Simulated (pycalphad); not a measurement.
Computed with pycalphad from the COST 507 light-alloy database (1999), at 1 atm. The data set is of 1999 and partly superseded. Kinetics are ignored, which matters at the lower temperatures.

Problem. How does the equilibrium phase assembly of Cu-32.5Al (at.%) change on cooling from 1777 °C to 257 °C?

Solution. 
| T (°C) | phases above | phases below |
|---|---|---|
| 1019.6 | liquid | GAMMA_H + liquid |
| 990.5 | GAMMA_H + liquid | GAMMA_H |
| 820.2 | GAMMA_H | GAMMA_D83 + GAMMA_H |
| 804.5 | GAMMA_D83 + GAMMA_H | GAMMA_D83 |
Changes were sought between steps of 40 K, so a narrower field can be missed.

Database names, with the compositions (at.%) that they take in these runs: GAMMA_H: Cu 67 Al 32; GAMMA_D83: Cu 67 Al 32.
